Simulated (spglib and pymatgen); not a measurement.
Space group P4/mbm (No. 127); a = b = 7.7409 Å, c = 6.5418 Å, α = β = γ = 90.00°

```tsv
atom	site	symmetry	x	y	z
Cs	2a	4/m..	0.0000	0.0000	0.0000
Rb	4h	m.2m	0.1781	0.3219	0.5000
Pd	2d	m.mm	0.0000	0.5000	0.0000
F	8k	..m	0.3714	0.1286	0.2159
F	2b	4/m..	0.5000	0.5000	0.5000
```

Describe the stacking of atomic layers parallel to (001) and the surface mesh of an ideal cut.

Surface mesh 7.741 Å × 7.741 Å, angle 90.0°, area 59.92 Å². The stacking repeats (up to a lateral shift) every 6.542 Å. Layers (atoms within 0.1 Å grouped), per mesh:

| layer | height (Å) | atoms | formal charge | gap to next (Å) |
|---|---|---|---|---|
| 1 | 0.00 | F2 Rb4 | +2 | 1.86 |
| 2 | 1.86 | F4 | -4 | 1.41 |
| 3 | 3.27 | Cs2 Pd2 | +6 | 1.41 |
| 4 | 4.68 | F4 | -4 | 1.86 |

With formal charges Cs +1, Rb +1, Pd +2, F -1: every repeat unit of whole layers carries a dipole, Tasker type III (polar); the ideal cut needs charge compensation.

Coordinates from mp-8202 of the Materials Project (computed, not measured). By spglib and pymatgen, symprec 0.01 Å.
